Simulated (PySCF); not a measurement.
Gas-phase reaction: AlH(CH3)2 + 2 Cl + C3H4 (propyne) ⇌ Al(CH3)Cl2 + C4H8 (isobutene)

Energies from PySCF, thermal terms from the rigid-rotor harmonic-oscillator model, ideal gas at 1 bar. † marks an energy on the PBE0/def2-TZVP geometry and frequencies; other levels use their own. MP2 freezes the core. Open shells (unrestricted): Cl (multiplicity 2, electronic degeneracy 6); the rest are closed-shell singlets. Spin-orbit splitting is ignored; it lowers the true energy and changes the entropy of Cl. Methyl groups turn as free rotors in AlH(CH3)2, Al(CH3)Cl2. AlH(CH3)2, Al(CH3)Cl2: computed as isolated molecules; such fragments, hydroxides, amides, oligomers or adducts are transient or little studied in the gas. MP2 isn't extrapolated to the basis-set limit; its ΔH°(298 K) is -863.0 kJ in def2-SVP and -894.3 kJ in def2-TZVPP. The harmonic model lacks anharmonicity and excited electronic states, which grow with temperature; levels with a mode under 35 cm⁻¹ are left out. Internal rotation in C4H8 (isobutene) is treated as a harmonic vibration of one conformer, which makes the entropy rough.

ΔH° and ΔS° at 298 K: BLYP/def2-TZVP† -817 kJ, -270 J/K; HF/def2-TZVP† -721 kJ, -270 J/K; MP2/def2-TZVPP† -894 kJ, -270 J/K; PBE/def2-TZVP† -884 kJ, -270 J/K; PBE0/def2-TZVP -888 kJ, -270 J/K.

### Question
With the heat capacities included, give log10 K (1 bar) at 500, 1000, 1400, 1600, 2000 K from BLYP/def2-TZVP†, HF/def2-TZVP†, MP2/def2-TZVPP†, PBE/def2-TZVP†, PBE0/def2-TZVP.

### Answer
| T (K) | BLYP/def2-TZVP† | HF/def2-TZVP† | MP2/def2-TZVPP† | PBE/def2-TZVP† | PBE0/def2-TZVP |
|---|---|---|---|---|---|
| 500 | 71.1 | 61.0 | 79.2 | 78.2 | 78.6 |
| 1000 | 28.3 | 23.2 | 32.3 | 31.8 | 32.0 |
| 1400 | 16.0 | 12.4 | 18.9 | 18.5 | 18.7 |
| 1600 | 12.2 | 9.0 | 14.7 | 14.4 | 14.5 |
| 2000 | 6.9 | 4.3 | 8.9 | 8.6 | 8.7 |
